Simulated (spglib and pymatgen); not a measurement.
The cell below is in an arbitrary setting: basis, origin, orientation and order of atoms are not standard.

```xyz
24
Lattice="6.1174 -2.6526 3.0047 1.2390 6.4657 3.1854 -9.8466 -5.2212 -2.3633" Properties=species:S:1:pos:R:3 pbc="T T T"
Be    -1.2684     4.9851     2.5364
Be     2.2741    -1.6364     2.4053
Be     1.7143     2.3119     3.0044
Be    -0.3000     1.2678     1.3094
Ho    -3.1726    -0.2856     2.1459
Ho     0.1544    -0.4061     4.1666
Ho    -2.6319    -3.9799     1.0385
Ho    -5.5057    -1.4949     0.1826
O      3.2719     1.6531     2.8214
O      0.5816    -1.6817     2.2413
O      2.4574    -0.7094     3.8197
O     -5.5265     0.1177     1.9545
O     -4.1469    -2.4610     1.9034
O      1.0625     1.9908     1.6109
O     -1.1619     0.7820     2.5553
O     -1.6115    -1.8857     0.7391
O     -2.2483     3.6077     2.3461
O     -0.3205    -4.6053     1.1205
O      0.1829     0.0520     0.2222
O     -3.5307    -0.4331    -0.0782
O      5.0563    -0.2755     3.2730
O      2.0280     3.9782     2.8675
Si     3.6637     0.4058     3.8162
Si    -0.0145    -1.5007     0.7212
```

Problem. What is the symmetry of this crystal? Give space group, standard cell and sites.

Solution. Tetragonal, point group -42m, Pearson symbol tP24; the primitive cell holds 24 atoms. Sites, in one of the equivalent choices of origin:

Space group P-42₁m (No. 113); a = b = 7.313 Å, c = 4.778 Å, α = β = γ = 90.00°

```csv
atom,site,symmetry,x,y,z
Ho,4e,..m,0.1586,0.3414,0.4916
Be,4e,..m,0.3631,0.1369,0.0410
Si,2a,-4..,0.0000,0.0000,0.0000
O,4e,..m,0.1414,0.6414,0.2918
O,2c,2.mm,0.5000,0.0000,0.1837
O,8f,1,0.1625,0.0825,0.2010
```

Structure: Materials Project mp-7013, relaxed with DFT. Analysis: spglib and pymatgen, 0.01 Å.
